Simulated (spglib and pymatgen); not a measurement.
Nd(FeSb$_{3}$)$_{4}$ in Im-3

Space group Im-3 (No. 204); a = b = c = 9.134 Å, α = β = γ = 90.00°

```tsv
atom	site	symmetry	x	y	z
Nd	2a	m-3.	0.0000	0.0000	0.0000
Fe	8c	.-3.	0.2500	0.2500	0.2500
Sb	24g	m..	0.0000	0.3348	0.1621
```

Problem. Describe the stacking of atomic layers parallel to (211) and the surface mesh of an ideal cut.

Solution. Surface mesh 7.911 Å × 12.918 Å, angle 90.0°, area 102.19 Å². The stacking repeats (up to a lateral shift) every 3.729 Å. Layers (atoms within 0.1 Å grouped), per mesh:

```json
[
 {"layer": "1", "height (Å)": "0.00", "atoms": "Sb", "gap to next (Å)": "0.59"},
 {"layer": "2", "height (Å)": "0.59", "atoms": "Sb4 Fe2", "gap to next (Å)": "0.59"},
 {"layer": "3", "height (Å)": "1.19", "atoms": "Sb", "gap to next (Å)": "0.64"},
 {"layer": "4", "height (Å)": "1.82", "atoms": "Sb2", "gap to next (Å)": "0.64"},
 {"layer": "5", "height (Å)": "2.46", "atoms": "Sb2 Nd Fe2", "gap to next (Å)": "0.64"},
 {"layer": "6", "height (Å)": "3.09", "atoms": "Sb2", "gap to next (Å)": "0.64"}
]
```

Structure: Materials Project mp-15026, relaxed with DFT. Worked out with spglib and pymatgen to 0.01 Å.
